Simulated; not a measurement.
System: PbBr2, charge -1, multiplicity 2. SMILES of the parent species: [Br][Pb][Br]
Coordinates optimised at B3LYP-D3(BJ)/def2-TZVP:
```
Pb
Br 1 2.8013
Br 1 2.8013 2 103.87
```
Charge -1, spin multiplicity 2.

Computed values are from the program. Cores are frozen in MP2, double hybrids, RPA and coupled cluster. Open shells: UHF or UKS. Spin-orbit coupling is left out. Frozen are the shells of the preceding noble gas and the d and f shells that filled before the atom's block. Past Kr the def2 sets carry scalar-relativistic core potentials. Basis-set limits of correlation are two-point, X^-3; Hartree-Fock from the larger set. [CCSD(T)-MP2]/basis is that difference in the basis named.

Q: What is the T1 diagnostic at CCSD/def2-TZVPPD?

A: 0.012.

Q: What is the total energy at RI-MP2/CBS(def2-TZVPPD,def2-QZVPPD)+[CCSD(T)-MP2]/def2-TZVPPD?

A: -5337.4760 Eh.

Q: What is the highest harmonic wavenumber at B3LYP-D3(BJ)/def2-TZVP?

A: 158 cm⁻¹.

Q: What is the zero-point energy at B3LYP-D3(BJ)/def2-TZVP, harmonic?

A: 0.5 kcal/mol.
